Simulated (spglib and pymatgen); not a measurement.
Total pair distribution g(r) of the ideal crystal, all pairs weighted alike, broadened by a Gaussian of σ = 0.08 Å:

```
r (Å) | g(r)
      1.4 |  0.00
      1.5 |  0.01
      1.6 | ## 0.19
      1.7 | ################# 1.40
      1.8 | ############################## 2.49
      1.9 | ############ 1.04
      2.0 | # 0.10
      2.1 |  0.01
      2.2 | ### 0.27
      2.3 | ############### 1.25
      2.4 | ############### 1.23
      2.5 | #### 0.35
      2.6 | ####### 0.58
      2.7 | ############### 1.22
      2.8 | ##################### 1.75
      2.9 | ######################### 2.04
      3.0 | ################### 1.55
      3.1 | ############### 1.22
      3.2 | ############### 1.22
      3.3 | ########### 0.95
      3.4 | ######### 0.71
      3.5 | ####### 0.55
      3.6 | ####### 0.61
      3.7 | ######### 0.78
      3.8 | ###### 0.48
      3.9 | ###### 0.52
      4.0 | ############### 1.21
      4.1 | ################### 1.58
      4.2 | ########### 0.87
      4.3 | #### 0.34
      4.4 | ######### 0.75
      4.5 | ################ 1.35
      4.6 | ############### 1.22
      4.7 | ############## 1.16
      4.8 | ############### 1.27
      4.9 | ############### 1.25
      5.0 | ################## 1.48
      5.1 | ############## 1.15
      5.2 | ####### 0.60
      5.3 | ######### 0.75
      5.4 | ############### 1.25
      5.5 | ############## 1.19
      5.6 | ############ 1.03
      5.7 | ############# 1.08
      5.8 | ######### 0.74
      5.9 | ######### 0.74
      6.0 | ######### 0.75
```

### Question
Which structure gives this pair distribution?
(A) GdH2ClO2, P2₁/m (No. 11), a = 6.2078 Å, b = 3.7845 Å, c = 6.8045 Å, α = γ = 90.00°, β = 111.49°
(B) Ba2GdMoO6, P-1 (No. 2), a = 6.0422 Å, b = 6.0538 Å, c = 6.0582 Å, α = 119.58°, β = 119.48°, γ = 90.67°
(C) GdMoClO4, C2/m (No. 12), a = 10.4063 Å, b = 7.4237 Å, c = 6.9855 Å, α = γ = 90.00°, β = 107.13°

### Answer
C, GdMoClO4, C2/m (No. 12), a = 10.4063 Å, b = 7.4237 Å, c = 6.9855 Å, α = γ = 90.00°, β = 107.13°

Other candidates: Ba2GdMoO6, DFT-relaxed, Materials Project mp-1079839; GdH2ClO2, DFT-relaxed, Materials Project mp-1101836.

Coordinates from mp-559032 of the Materials Project (computed, not measured). (spglib and pymatgen; tolerance 0.01 Å.)
